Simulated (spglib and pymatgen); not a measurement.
**KTb(PO₃)₄: a form to analyse**

```cif
data_K2O24P8Tb2
_chemical_formula_sum 'K2 Tb2 P8 O24'
_space_group_name_H-M_alt 'P 1'
_space_group_IT_number 1
_cell_length_a 7.35640
_cell_length_b 8.45039
_cell_length_c 7.97635
_cell_angle_alpha 90.000
_cell_angle_beta 91.505
_cell_angle_gamma 90.000
loop_
_space_group_symop_operation_xyz
  'x, y, z'
loop_
_atom_site_label
_atom_site_type_symbol
_atom_site_fract_x
_atom_site_fract_y
_atom_site_fract_z
_atom_site_occupancy
K1 K 0.73280 0.93830 0.28320 1
K2 K 0.26720 0.43830 0.71680 1
Tb1 Tb 0.76190 0.25030 0.75790 1
Tb2 Tb 0.23810 0.75030 0.24210 1
P1 P 0.00480 0.90210 0.61830 1
P2 P 0.99520 0.40210 0.38170 1
P3 P 0.38660 0.99880 0.60260 1
P4 P 0.61340 0.49880 0.39740 1
P5 P 0.56610 0.87610 0.90790 1
P6 P 0.43390 0.37610 0.09210 1
P7 P 0.90230 0.66890 0.90080 1
P8 P 0.09770 0.16890 0.09920 1
O1 O 0.39170 0.93930 0.42590 1
O2 O 0.60830 0.43930 0.57410 1
O3 O 0.98050 0.70010 0.07350 1
O4 O 0.01950 0.20010 0.92650 1
O5 O 0.47600 0.15290 0.64680 1
O6 O 0.52400 0.65290 0.35320 1
O7 O 0.46480 0.86080 0.72630 1
O8 O 0.53520 0.36080 0.27370 1
O9 O 0.17910 0.01160 0.66100 1
O10 O 0.82090 0.51160 0.33900 1
O11 O 0.03510 0.80620 0.46280 1
O12 O 0.96490 0.30620 0.53720 1
O13 O 0.09090 0.00600 0.17180 1
O14 O 0.90910 0.50600 0.82820 1
O15 O 0.30780 0.22130 0.10740 1
O16 O 0.69220 0.72130 0.89260 1
O17 O 0.99020 0.28820 0.22090 1
O18 O 0.00980 0.78820 0.77910 1
O19 O 0.16020 0.50660 0.38290 1
O20 O 0.83980 0.00660 0.61710 1
O21 O 0.32090 0.52280 0.07190 1
O22 O 0.67910 0.02280 0.92810 1
O23 O 0.56810 0.34630 0.95710 1
O24 O 0.43190 0.84630 0.04290 1
```

Task: Find the space group, the conventional cell and the occupied Wyckoff positions.

Result: Monoclinic, point group 2, Pearson symbol mP36; the primitive cell holds 36 atoms. Sites, in one of the equivalent choices of origin:

Space group P2₁ (No. 4); a = 7.356 Å, b = 8.450 Å, c = 7.976 Å, α = γ = 90.00°, β = 91.50°

```
atom  site  symmetry       x       y       z
----  ----  --------  ------  ------  ------
K       2a         1  0.2672  0.4383  0.7168
Tb      2a         1  0.2381  0.7503  0.2421
P       2a         1  0.0048  0.9021  0.6183
P       2a         1  0.6134  0.4988  0.3974
P       2a         1  0.4339  0.3761  0.0921
P       2a         1  0.0977  0.1689  0.0992
O       2a         1  0.6083  0.4393  0.5741
O       2a         1  0.0195  0.2001  0.9265
O       2a         1  0.4760  0.1529  0.6468
O       2a         1  0.5352  0.3608  0.2737
O       2a         1  0.1791  0.0116  0.6610
O       2a         1  0.0351  0.8062  0.4628
O       2a         1  0.0909  0.0060  0.1718
O       2a         1  0.3078  0.2213  0.1074
O       2a         1  0.9902  0.2882  0.2209
O       2a         1  0.1602  0.5066  0.3829
O       2a         1  0.3209  0.5228  0.0719
O       2a         1  0.4319  0.8463  0.0429
```

Structure: Materials Project mp-16773, relaxed with DFT. Analysis: spglib and pymatgen, 0.01 Å.
